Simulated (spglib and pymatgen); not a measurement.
# Al$_{7}$Te$_{10}$ in R32

```cif
data_Al42Te60
_chemical_formula_sum 'Al42 Te60'
_space_group_name_H-M_alt 'R32 :H'
_space_group_IT_number 155
_space_group_name_Hall 'R 3 2"'
_cell_length_a 14.69276
_cell_length_b 14.69276
_cell_length_c 18.14399
_cell_angle_alpha 90.000
_cell_angle_beta 90.000
_cell_angle_gamma 120.000
loop_
_atom_site_label
_atom_site_type_symbol
_atom_site_symmetry_multiplicity
_atom_site_Wyckoff_symbol
_atom_site_fract_x
_atom_site_fract_y
_atom_site_fract_z
_atom_site_occupancy
Al1 Al 18 f 0.19303 0.11697 0.22907 1
Al2 Al 18 f 0.26020 0.34060 0.08430 1
Al3 Al 6 c 0.00000 0.00000 0.42827 1
Te1 Te 18 f 0.56477 0.03203 0.10803 1
Te2 Te 18 f 0.19023 0.06127 0.37007 1
Te3 Te 9 e 0.58080 0.58080 0.50000 1
Te4 Te 9 d 0.17940 0.17940 0.00000 1
Te5 Te 6 c 0.00000 0.00000 0.17157 1
```

Do the factor-group analysis of the Γ-point phonons.

Point group 32, 34 atoms in the primitive cell, 102 modes. Γ = 16A1 + 18A2 + 34E. Acoustic: A2 + E. IR active: 17A2 + 33E. Raman active: 16A1 + 33E. Silent: none. (Labels as in phonopy's character tables, standard setting.)

The structure is the DFT-relaxed one (GGA, GGA+U or r2SCAN) of Materials Project entry mp-14506. Analysis: spglib and pymatgen, 0.01 Å.
